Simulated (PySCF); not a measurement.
C2H4BF3, SMILES CBC(F)(F)F.

Geometry optimised at r2SCAN-D4/def2-SVP. The structure was generated by enumeration, and PubChem lists no compound with its InChIKey, so it may never have been made.

Two levels are set side by side: TDDFT-PBE/def2-SVPD (PySCF) and TDDFT-B3LYP/def2-SVPD (PySCF). Vertical, same geometry. The lowest singlet is HOMO→LUMO 99 % with PBE and HOMO→LUMO 98 % with the other functional; states are paired by order. Differences are taken from unrounded values.

```
quantity                               TDDFT-B3LYP
-------------------------------------  -----------
lowest singlet excitation (eV)                5.82
lowest triplet excitation (TDA) (eV)          5.21
first bright state (f over 0.05) (eV)         8.43
its oscillator strength                       0.13
```

What does TDDFT-PBE give, and how far is it from TDDFT-B3LYP? (The exact figures need the calculation; the answer reports its results.)


```csv
quantity,TDDFT-PBE,TDDFT-PBE minus TDDFT-B3LYP
lowest singlet excitation (eV),5.25,-0.57
lowest triplet excitation (TDA) (eV),4.63,-0.58
first bright state (f over 0.05) (eV),7.31,-1.12
its oscillator strength,0.06,-0.08
```

Functionals without exact exchange tend to place singlet excitations lower, as here. Differences between two approximate levels are no errors against the true value.

Rough cost on one machine, each run with all the roots and properties that it gave: TDDFT-B3LYP against TDDFT-PBE about 4 times.
